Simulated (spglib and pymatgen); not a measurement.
**Cr2HgO7 in P3₂**

Space group P3₂ (No. 145); a = b = 7.168 Å, c = 9.557 Å, α = β = 90.00°, γ = 120.00°

| atom | site | symmetry | x | y | z |
|---|---|---|---|---|---|
| Cr | 3a | 1 | 0.0892 | 0.4053 | 0.9913 |
| Cr | 3a | 1 | 0.4315 | 0.0775 | 0.9989 |
| Hg | 3a | 1 | 0.2540 | 0.0290 | 0.6640 |
| O | 3a | 1 | 0.3937 | 0.4626 | 0.3053 |
| O | 3a | 1 | 0.2468 | 0.0313 | 0.4490 |
| O | 3a | 1 | 0.7041 | 0.3806 | 0.3245 |
| O | 3a | 1 | 0.3116 | 0.0281 | 0.1644 |
| O | 3a | 1 | 0.0623 | 0.6105 | 0.0179 |
| O | 3a | 1 | 0.2404 | 0.0302 | 0.8787 |
| O | 3a | 1 | 0.1444 | 0.6597 | 0.3210 |

**Question.** List all atoms of the conventional cell.

**Answer.** 30 atoms, in fractional coordinates:

```csv
atom,x,y,z
Cr,0.0892,0.4053,0.9913
Cr,0.3161,0.9108,0.3246
Cr,0.5947,0.6839,0.6580
Cr,0.4315,0.0775,0.9989
Cr,0.6460,0.5685,0.3322
Cr,0.9225,0.3540,0.6656
Hg,0.2540,0.0290,0.6640
Hg,0.7750,0.7460,0.9973
Hg,0.9710,0.2250,0.3307
O,0.0689,0.6063,0.6386
O,0.3937,0.4626,0.3053
O,0.5374,0.9311,0.9720
O,0.2468,0.0313,0.4490
O,0.7845,0.7532,0.7823
O,0.9687,0.2155,0.1157
O,0.6194,0.3235,0.9912
O,0.6765,0.2959,0.6578
O,0.7041,0.3806,0.3245
O,0.3116,0.0281,0.1644
O,0.7165,0.6884,0.4977
O,0.9719,0.2835,0.8311
O,0.0623,0.6105,0.0179
O,0.3895,0.4518,0.6846
O,0.5482,0.9377,0.3512
O,0.2404,0.0302,0.8787
O,0.7898,0.7596,0.2120
O,0.9698,0.2102,0.5454
O,0.1444,0.6597,0.3210
O,0.3403,0.4847,0.9877
O,0.5153,0.8556,0.6543
```

Structure: Materials Project mp-559125, relaxed with DFT. (spglib and pymatgen; tolerance 0.01 Å.)
